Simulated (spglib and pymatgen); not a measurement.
# PrFeGe₃: a form to analyse

PrFeGe$_{3}$: tetragonal, a = 4.3056 Å, b = 4.3056 Å, c = 9.9365 Å, α = 90.00°, β = 90.00°, γ = 90.00°.

Problem. Compute d for (010) and (213) and their interplanar angle.

Solution. d(010) = 4.306 Å, d(213) = 1.665 Å, angle between normals 67.3°; both lie in the zone [3 0 -2].

Problem. Give the spacings of the planes (-1 3 -1) and (101) and the angle between them.

Solution. d(-1 3 -1) = 1.349 Å, d(101) = 3.951 Å, angle between normals 110.0°; both lie in the zone [1 0 -1].

Problem. Give the spacings of the planes (2 0 -1) and (3 -1 1) and the angle between them.

Solution. d(2 0 -1) = 2.104 Å, d(3 -1 1) = 1.349 Å, angle between normals 27.1°; both lie in the zone [-1 -5 -2].

Coordinates from mp-1069147 of the Materials Project (computed, not measured). Analysis: spglib and pymatgen, 0.01 Å.
